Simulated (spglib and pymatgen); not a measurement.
TlPO4: a form to analyse

```cif
data_O16P4Tl4
_chemical_formula_sum 'Tl4 P4 O16'
_space_group_name_H-M_alt 'Cmcm'
_space_group_IT_number 63
_space_group_name_Hall '-C 2c 2'
_cell_length_a 5.42306
_cell_length_b 8.08707
_cell_length_c 7.16353
_cell_angle_alpha 90.000
_cell_angle_beta 90.000
_cell_angle_gamma 90.000
loop_
_atom_site_label
_atom_site_type_symbol
_atom_site_symmetry_multiplicity
_atom_site_Wyckoff_symbol
_atom_site_fract_x
_atom_site_fract_y
_atom_site_fract_z
_atom_site_occupancy
Tl1 Tl 4 a 0.00000 0.00000 0.00000 1
P1 P 4 c 0.00000 0.35494 0.25000 1
O1 O 8 f 0.00000 0.25805 0.06816 1
O2 O 8 g 0.23372 0.46712 0.25000 1
```

Which lines does a powder of this crystal give with Cu Kα radiation (λ = 1.54184 Å)?

Simulated powder pattern, Cu Kα, λ = 1.54184 Å (kinematic, ideal powder, no thermal factors, no anomalous dispersion; the 30 strongest lines at most, above 1 %, up to 2θ = 90°):

| 2θ (°) | d (Å) | I/Imax (%) | hkl |
|---|---|---|---|
| 19.71 | 4.504 | 99 | (110) |
| 21.98 | 4.044 | 45 | (020) |
| 23.33 | 3.813 | 7.7 | (111) |
| 24.86 | 3.582 | 23 | (002) |
| 31.92 | 2.803 | 100 | (112) |
| 33.04 | 2.712 | 25 | (200) |
| 33.42 | 2.681 | 22 | (022) |
| 37.25 | 2.414 | 36 | (130) |
| 40.04 | 2.252 | 10.0 | (220) |
| 41.78 | 2.162 | 24 | (202) |
| 44.83 | 2.022 | 10 | (040) |
| 45.30 | 2.002 | 25 | (132) |
| 47.70 | 1.907 | 32 | (222) |
| 50.99 | 1.791 | 9.0 | (004) |
| 51.82 | 1.764 | 9.7 | (310) |
| 51.94 | 1.761 | 13 | (042) |
| 55.19 | 1.664 | 15 | (114) |
| 56.17 | 1.637 | 10 | (024) |
| 56.80 | 1.621 | 7.0 | (240) |
| 58.30 | 1.583 | 17 | (312) |
| 59.65 | 1.550 | 6.9 | (150) |
| 61.79 | 1.501 | 9.0 | (330) |
| 62.94 | 1.477 | 20 | (242) |
| 64.82 | 1.438 | 14 | (134) |
| 65.63 | 1.422 | 10 | (152) |
| 66.73 | 1.402 | 7.9 | (224) |
| 67.66 | 1.385 | 7.2 | (332) |
| 75.67 | 1.257 | 6.6 | (314) |
| 83.83 | 1.154 | 6.9 | (116) |
| 84.14 | 1.151 | 7.5 | (334) |

Coordinates from mp-13676 of the Materials Project (computed, not measured). Analysis: spglib and pymatgen, 0.01 Å.
